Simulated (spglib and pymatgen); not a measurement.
```cif
data_F24Rb12Tm4
_chemical_formula_sum 'Rb12 Tm4 F24'
_space_group_name_H-M_alt 'Fm-3m'
_space_group_IT_number 225
_space_group_name_Hall '-F 4 2 3'
_cell_length_a 9.45912
_cell_length_b 9.45912
_cell_length_c 9.45912
_cell_angle_alpha 90.000
_cell_angle_beta 90.000
_cell_angle_gamma 90.000
loop_
_atom_site_label
_atom_site_type_symbol
_atom_site_symmetry_multiplicity
_atom_site_Wyckoff_symbol
_atom_site_fract_x
_atom_site_fract_y
_atom_site_fract_z
_atom_site_occupancy
Rb1 Rb 8 c 0.25000 0.25000 0.25000 1
Rb2 Rb 4 b 0.50000 0.50000 0.50000 1
Tm1 Tm 4 a 0.00000 0.00000 0.00000 1
F1 F 24 e 0.00000 0.00000 0.22350 1
```

Question: Do the factor-group analysis of the Γ-point phonons.

Answer: Point group m-3m, 10 atoms in the primitive cell, 30 modes. Γ = A1g + Eg + T1g + 2T2g + 5T1u + T2u. Acoustic: T1u. IR active: 4T1u. Raman active: A1g + Eg + 2T2g. Silent: T1g + T2u. (Labels as in phonopy's character tables, standard setting.)

The structure is the DFT-relaxed one (GGA, GGA+U or r2SCAN) of Materials Project entry mp-1205998. (spglib and pymatgen; tolerance 0.01 Å.)
